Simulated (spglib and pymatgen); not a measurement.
## OsC₄(ClO₂)₂: a form to analyse

The cell below is in an arbitrary setting: basis, origin, orientation and order of atoms are not standard.

```cif
data_C8Cl4O8Os2
_chemical_formula_sum 'C8 Cl4 O8 Os2'
_space_group_name_H-M_alt 'P 1'
_space_group_IT_number 1
_cell_length_a 6.16942
_cell_length_b 12.98961
_cell_length_c 15.71634
_cell_angle_alpha 113.518
_cell_angle_beta 53.137
_cell_angle_gamma 65.227
loop_
_space_group_symop_operation_xyz
  'x, y, z'
loop_
_atom_site_label
_atom_site_type_symbol
_atom_site_fract_x
_atom_site_fract_y
_atom_site_fract_z
_atom_site_occupancy
C1 C 0.11247 0.30631 0.25318 1
C2 C 0.96817 0.82153 0.46442 1
C3 C 0.06342 0.07488 0.02722 1
C4 C 0.01722 0.05296 0.69038 1
C5 C 0.86487 0.92483 0.06772 1
C6 C 0.43432 0.70398 0.15632 1
C7 C 0.64632 0.42386 0.56128 1
C8 C 0.21577 0.20301 0.64988 1
Cl1 Cl 0.68737 0.65997 0.58873 1
Cl2 Cl 0.39327 0.46787 0.12887 1
Cl3 Cl 0.69031 0.17083 0.33183 1
Cl4 Cl 0.39033 0.95701 0.38577 1
O1 O 0.48718 0.96634 0.86926 1
O2 O 0.98009 0.33655 0.22474 1
O3 O 0.59346 0.16150 0.84834 1
O4 O 0.22326 0.53170 0.71854 1
O5 O 0.10055 0.79129 0.49286 1
O6 O 0.15627 0.73557 0.93714 1
O7 O 0.85738 0.59614 0.99906 1
O8 O 0.92437 0.39227 0.78046 1
Os1 Os 0.35973 0.24451 0.28939 1
Os2 Os 0.72091 0.88333 0.42821 1
```

Problem. Determine the space group and list the independent atoms.

Solution. Monoclinic, point group 2/m, Pearson symbol mS44; the primitive cell holds 22 atoms. Sites, in one of the equivalent choices of origin:

Space group C2/c (No. 15); a = 6.6990 Å, b = 10.3620 Å, c = 11.8166 Å, α = γ = 90.00°, β = 96.50°

```json
[
 {"atom": "Os", "site": "4e", "symmetry": "2", "x": "0.0000", "y": "0.4306", "z": "0.2500"},
 {"atom": "C", "site": "8f", "symmetry": "1", "x": "0.0927", "y": "0.3016", "z": "0.1520"},
 {"atom": "C", "site": "8f", "symmetry": "1", "x": "0.2330", "y": "0.0645", "z": "0.6575"},
 {"atom": "Cl", "site": "8f", "symmetry": "1", "x": "0.3716", "y": "0.1015", "z": "0.3661"},
 {"atom": "O", "site": "8f", "symmetry": "1", "x": "0.0754", "y": "0.0649", "z": "0.6080"},
 {"atom": "O", "site": "8f", "symmetry": "1", "x": "0.1438", "y": "0.2221", "z": "0.0933"}
]
```

The structure is the DFT-relaxed one (GGA, GGA+U or r2SCAN) of Materials Project entry mp-638236. Analysis: spglib and pymatgen, 0.01 Å.
